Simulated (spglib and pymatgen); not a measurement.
```cif
data_C2Co2Tb2
_chemical_formula_sum 'Tb2 Co2 C2'
_space_group_name_H-M_alt 'P42/mmc'
_space_group_IT_number 131
_space_group_name_Hall '-P 4c 2'
_cell_length_a 3.63140
_cell_length_b 3.63140
_cell_length_c 6.94314
_cell_angle_alpha 90.000
_cell_angle_beta 90.000
_cell_angle_gamma 90.000
loop_
_atom_site_label
_atom_site_type_symbol
_atom_site_symmetry_multiplicity
_atom_site_Wyckoff_symbol
_atom_site_fract_x
_atom_site_fract_y
_atom_site_fract_z
_atom_site_occupancy
Tb1 Tb 2 e 0.00000 0.00000 0.25000 1
Co1 Co 2 b 0.50000 0.50000 0.50000 1
C1 C 2 c 0.00000 0.50000 0.00000 1
```

Problem. List the strongest reflections for Fe Kα radiation (λ = 1.93735 Å).

Solution. Simulated powder pattern, Fe Kα, λ = 1.93735 Å (kinematic, ideal powder, no thermal factors, no anomalous dispersion; the 30 strongest lines at most, above 1 %, up to 2θ = 90°):

```csv
2θ (°),d (Å),I/Imax (%),hkl
30.94,3.631,25,(100)
32.40,3.472,8.5,(002)
44.33,2.568,48,(110)
45.41,2.509,100,(102)
55.97,2.064,13,(112)
64.48,1.816,20,(200)
67.84,1.736,8.5,(004)
73.24,1.624,5.3,(210)
74.04,1.609,4.3,(202)
76.42,1.566,4.8,(104)
82.37,1.471,38,(212)
84.69,1.438,17,(114)
```

Coordinates from mp-22158 of the Materials Project (computed, not measured). By spglib and pymatgen, symprec 0.01 Å.
